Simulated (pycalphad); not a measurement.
CALPHAD calculation (pycalphad, COST 507 light-alloy database (1999)), 1 atm. These are 1990s assessments: newer ones move some temperatures and phases. Diffusion is slow at the low end, where real alloys seldom reach equilibrium.

## Mg-0.3Zn (at.%): equilibrium cooling sequence

```
T (K)  phases above  phases below
-----  ------------  ------------
920.7        liquid  hcp + liquid
892.7  hcp + liquid           hcp
```

Changes were sought between steps of 25 K, so a narrower field can be missed.
